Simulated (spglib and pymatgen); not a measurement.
Ti3(TeSe)2: monoclinic, a = 13.9548 Å, b = 3.7837 Å, c = 6.7772 Å, α = 90.00°, β = 117.09°, γ = 90.00°.

### Question
Compute d for (313) and (2 1 -2) and their interplanar angle.

### Answer
d(313) = 1.436 Å, d(2 1 -2) = 2.523 Å, angle between normals 101.7°; both lie in the zone [-5 12 1].

### Question
Compute d for (021) and (-1 2 1) and their interplanar angle.

### Answer
d(021) = 1.805 Å, d(-1 2 1) = 1.822 Å, angle between normals 8.4°; both lie in the zone [0 -1 2].

### Question
Give the spacings of the planes (1 -1 1) and (-1 3 2) and the angle between them.

### Answer
d(1 -1 1) = 2.937 Å, d(-1 3 2) = 1.178 Å, angle between normals 122.4°; both lie in the zone [-5 -3 2].

Coordinates from mp-1217118 of the Materials Project (computed, not measured). Worked out with spglib and pymatgen to 0.01 Å.
